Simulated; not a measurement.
In doubt: one-shot GW on d or f shells is unsure, so the values of those runs are not to be relied on.

Consider the optical edge of KSrCeSbO6 (F-43m).

```
K Sr Ce Sb O
1.0
     0.00000    4.23216    4.23216
     4.23216    0.00000    4.23216
     4.23216    4.23216    0.00000
K Sr Ce Sb O
1 1 1 1 6
Direct
  0.75000 0.75000 0.75000
  0.25000 0.25000 0.25000
  0.00000 0.00000 0.00000
  0.50000 0.50000 0.50000
  0.73741 0.26259 0.26259
  0.26259 0.73741 0.73741
  0.73741 0.73741 0.26259
  0.26259 0.26259 0.73741
  0.26259 0.73741 0.26259
  0.73741 0.26259 0.73741
```

The cell and positions are those that the Materials Project relaxed with its own functionals (PBE, PBE+U or r2SCAN), kept fixed. Spin-orbit coupling is left out unless a run names it.

A Bethe-Salpeter run (PBE orbitals; 4×4×4 mesh, bands v17 to c7, scissors 2.582 eV, screening to 150 eV, broadening 0.15 eV) has a direct gap of 4.50 eV among its transition levels and RPA ε∞ of 4.52.

**Question.** How strongly is the lowest exciton bound, is it bright, and where is the triplet?

The lowest singlet lies at 3.564 eV, 0.941 eV below the direct gap of 4.505 eV; all 12 listed states are dark or nearly so. The lowest triplet lies 4 meV below the lowest singlet, which need not be its partner. Averaged over the axes and within the window, the tallest peak of ε₂ lies at 6.7 eV without the electron-hole interaction and at 5.5 eV with it (not always the same feature), and its height goes from 3.6 to 3.9; the share of the area under ε₂ that lies below the direct gap goes from 3 % (broadening alone) to 16 %. One cell of this mesh carries a screened Coulomb term of about 0.42 eV (Madelung constant of a cube times e² over ε∞ and the supercell's size), and the binding is 2.2 times that, so the term does not set it; only a second mesh can show it settled.

Limits: static screening, a rigid shift from a G0W0 run not at the basis limit; f levels unsure; no spin polarisation; f levels unsure; no spin-orbit coupling.

The run (G0W0 and BSE, PBE, KSrCeSbO6, 10 atoms, k-mesh 4×4×4, cutoff 420 eV, 246 empty bands, screening cutoff 150 eV, plasmon pole) took 50 s on 1 × NVIDIA H100 80GB HBM3 (shared by up to 6 runs) with 2 threads of AMD EPYC 7R13 (Zen 3), shared host.

[Paths, hosts, dates, memory and timing lines, banners, echoed tables and standing remarks are left out of the program output.]

[Logs are printed without paths, hosts, clocks, repeated set-up lines and the standing remarks that a program may print on its own settings, such as how far it seeks lower states.]

[Runs of the session that timed out or met a known fault of the program may be left out.]

[Cells called generated may have been cut or substituted from an entry of the Crystallography Open Database or the Materials Project.]

[Hosts, paths, dates, database ids (printed as entryN), source tags and the programs' standing remarks are cut or masked in the printed files.]
